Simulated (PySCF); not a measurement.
Gas-phase reaction: 3 GeF2 + 3 HCl → 2 GeHF3 + H + GeCl3

Energies from PySCF, thermal terms from the rigid-rotor harmonic-oscillator model, ideal gas at 1 bar. † marks an energy on the PBE0/def2-TZVP geometry and frequencies; other levels use their own. 6-31G* has spherical d functions here. Open shells (unrestricted): H (multiplicity 2), GeCl3 (multiplicity 2); the rest are closed-shell singlets. B3LYP is the form with VWN-RPA correlation. Ge: all electrons, no relativistic terms. GeHF3, GeCl3: computed as isolated molecules; such fragments, hydroxides, amides, oligomers or adducts are transient or little studied in the gas.

| level | ΔH°(298 K), kJ |
|---|---|
| B3LYP/6-31G* | 66 |
| B3LYP/def2-TZVP† | ___ |
| HF/6-31G* | -92 |
| HF/def2-TZVP† | -86 |
| M06-2X/def2-TZVP† | ___ |
| PBE/def2-TZVP† | ___ |
| PBE0/def2-TZVP | 7 |

Question: What belongs in the gaps?

Answer: 
- B3LYP/def2-TZVP†, ΔH°(298 K), kJ: 99
- M06-2X/def2-TZVP†, ΔH°(298 K), kJ: -46
- PBE/def2-TZVP†, ΔH°(298 K), kJ: 64
